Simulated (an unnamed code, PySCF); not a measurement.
Isomers of C5H12: 1 is CC(C)(C)C, 2 is CCCCC; one conformer of each (the lowest of an xTB search), B3LYP-D3(BJ)/def2-TZVP minima.
Isomer 1 (charge 0, multiplicity 1, Z-matrix in Å and degrees):
```
C
C 1 1.5333
H 2 1.0925 1 111.02
H 2 1.0925 3 107.88 1 -121.85
H 2 1.0925 3 107.88 4 -116.30
C 1 1.5333 2 109.47 3 -179.90
H 6 1.0925 1 111.02 2 60.11
H 6 1.0925 7 107.88 1 -121.85
H 6 1.0925 7 107.88 8 -116.30
C 1 1.5333 2 109.47 3 60.10
H 10 1.0925 1 111.02 2 -59.95
H 10 1.0925 11 107.88 1 121.85
H 10 1.0925 11 107.88 12 116.30
C 1 1.5333 2 109.47 3 -59.90
H 14 1.0925 1 111.02 2 -179.91
H 14 1.0925 15 107.88 1 121.85
H 14 1.0925 15 107.88 16 116.30
```
Isomer 2 (charge 0, multiplicity 1):
```xyz
17

C     -2.54540    -0.31023    -0.01637
C     -1.12535    -0.63638    -0.47014
C     -0.06256     0.19854     0.23959
C      1.36292    -0.11870    -0.20502
C      2.41526     0.72407     0.50994
H     -2.66572    -0.48841     1.05507
H     -2.78631     0.73895    -0.20449
H     -3.28391    -0.92022    -0.54006
H     -1.04125    -0.48131    -1.55091
H     -0.92091    -1.69856    -0.29941
H     -0.26573     1.26219     0.06917
H     -0.14592     0.04510     1.32179
H      1.44420     0.03367    -1.28638
H      1.56497    -1.18104    -0.03246
H      2.37648     0.56645     1.59062
H      2.25542     1.78951     0.32692
H      3.42384     0.47637     0.17358
```

No zero-point or thermal terms.

Rows in 6-31G* carry no dispersion term and start afresh at each structure (6-31G* with six Cartesian d functions). MP2/6-31G* freezes PySCF's default core.

Run with the unnamed code (Gaussian basis) for Hartree–Fock, density functionals and correlated methods; PySCF for 6-31G* rows, the dispersion terms.

One of these levels gives 19.3 kJ/mol for the electronic energy of isomer 2 less that of isomer 1. Which one is it?
A) M06-2X/6-31G*
B) BLYP-D3(BJ)/def2-TZVPP
C) HF/6-31G*
D) MP2/6-31G*

D, MP2/6-31G*. The others give 2.1 (HF/6-31G*), 10.6 (BLYP-D3(BJ)/def2-TZVPP), 14.5 (M06-2X/6-31G*)

The unnamed code is a quantum-chemistry and plane-wave program.
